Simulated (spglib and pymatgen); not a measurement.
# TiGeRu in Ima2

```cif
data_Ge12Ru12Ti12
_chemical_formula_sum 'Ti12 Ge12 Ru12'
_space_group_name_H-M_alt 'Ima2'
_space_group_IT_number 46
_space_group_name_Hall 'I 2 -2a'
_cell_length_a 7.24283
_cell_length_b 11.45787
_cell_length_c 6.61631
_cell_angle_alpha 90.000
_cell_angle_beta 90.000
_cell_angle_gamma 90.000
loop_
_atom_site_label
_atom_site_type_symbol
_atom_site_symmetry_multiplicity
_atom_site_Wyckoff_symbol
_atom_site_fract_x
_atom_site_fract_y
_atom_site_fract_z
_atom_site_occupancy
Ti1 Ti 4 b 0.25000 0.19517 0.20101 1
Ti2 Ti 4 b 0.75000 0.22269 0.22913 1
Ti3 Ti 4 b 0.25000 0.50156 0.08409 1
Ge1 Ge 4 b 0.25000 0.53182 0.49442 1
Ge2 Ge 8 c 0.00388 0.33243 0.00491 1
Ru1 Ru 4 a 0.00000 0.00000 0.25612 1
Ru2 Ru 8 c 0.03838 0.37314 0.37720 1
```

Problem. Decompose the zone-centre vibrations into irreducible representations and say which are IR or Raman active.

Solution. Point group mm2, 18 atoms in the primitive cell, 54 modes. Γ = 15A1 + 11A2 + 12B1 + 16B2. Acoustic: A1 + B1 + B2. IR active: 14A1 + 11B1 + 15B2. Raman active: 14A1 + 11A2 + 11B1 + 15B2. Silent: none. (Labels as in phonopy's character tables, standard setting.)

Problem. State what symmetry allows for the dielectric, piezoelectric and elastic tensors.

Solution. 
| Property | Value |
|---|---|
| Point group | mm2 |
| Centre of inversion | no |
| Chiral (Sohncke) group | no |
| Spontaneous polarisation | allowed, components z |
| Dielectric tensor | 3 independent; non-zero ε11, ε22, ε33 |
| Piezoelectric tensor | 5 independent; non-zero d15, d24, d31, d32, d33 |
| Elastic tensor | 9 independent; non-zero C11, C12, C13, C22, C23, C33, C44, C55, C66 |

(Cartesian frame: a along x, b in the xy plane; Voigt indices.)

Structure: Materials Project mp-1188712, relaxed with DFT. Worked out with spglib and pymatgen to 0.01 Å.
